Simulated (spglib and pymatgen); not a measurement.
Space group Pmna (No. 53); a = 7.9829 Å, b = 7.5024 Å, c = 6.3390 Å, α = 90.00°, β = 90.00°, γ = 90.00°

```json
[
 {"atom": "Nb", "site": "4e", "symmetry": "2..", "x": "0.2950", "y": "0.0000", "z": "0.0000"},
 {"atom": "Ni", "site": "4h", "symmetry": "m..", "x": "0.0000", "y": "0.1165", "z": "0.1420"},
 {"atom": "Te", "site": "4h", "symmetry": "m..", "x": "0.0000", "y": "0.2153", "z": "0.7506"},
 {"atom": "Te", "site": "4g", "symmetry": ".2.", "x": "0.2500", "y": "0.3090", "z": "0.2500"}
]
```

The cell is strained by +2 % along [110]; perpendicular directions and fractional coordinates are kept.

### Question
Give the symmetry of the changed crystal and its independent sites.

### Answer
Monoclinic, point group 2/m (order 4, from 8), Pearson symbol mP16. (No energy is implied.) Sites in one of the equivalent settings:

Space group P2₁/c (No. 14); a = 7.573 Å, b = 6.339 Å, c = 8.068 Å, α = 90.00°, β = 91.13°, γ = 90.00°

```csv
atom,site,symmetry,x,y,z
Nb,4e,1,0.0000,0.0000,0.2950
Ni,4e,1,0.1165,0.8580,0.0000
Te,4e,1,0.2153,0.2494,0.0000
Te,4e,1,0.6910,0.2500,0.2500
```

Structure: Materials Project mp-20506, relaxed with DFT. Analysis: spglib and pymatgen, 0.01 Å.
